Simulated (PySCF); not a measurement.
Gas-phase reaction: TiO2 + 2 H2O = Ti(OH)4

Method: PySCF energies plus ideal-gas RRHO corrections (1 bar). † marks an energy on the PBE0/def2-TZVP geometry and frequencies; other levels use their own. MP2 freezes the core. 6-31G* has spherical d functions here. All species are closed-shell singlets. Ti(OH)4: computed as isolated molecules; such fragments, hydroxides, amides, oligomers or adducts are transient or little studied in the gas. MP2 isn't extrapolated to the basis-set limit; its ΔH°(298 K) is -435.2 kJ in def2-SVP and -413.1 kJ in def2-TZVPP. The harmonic model lacks anharmonicity and excited electronic states, which grow with temperature; levels with a mode under 35 cm⁻¹ are left out.

```
level              ΔE electronic, kJ  ΔH°(298 K), kJ  ΔS°(298 K), J/K  ΔG°(1400 K), kJ
-----------------  -----------------  --------------  ---------------  ---------------
BLYP/def2-TZVP†                 -476            -473             -269             -134
HF/6-31G*                       -625            -625             -261             -297
HF/def2-TZVP†                   -634            -631             -269             -292
M06-2X/def2-TZVP†               -579            -575             -269             -237
MP2/def2-SVP†                   -438            -435             -269              -97
PBE/def2-TZVP†                  -484            -481             -269             -143
PBE0/def2-QZVP†                 -513            -510             -269             -171
PBE0/def2-SVP†                  -546            -543             -269             -204
LDA/def2-TZVP†                  -558            -555             -269             -216
```
ΔH° is lowest at HF/def2-TZVP† and highest at MP2/def2-SVP†. No reference value is set beside these.
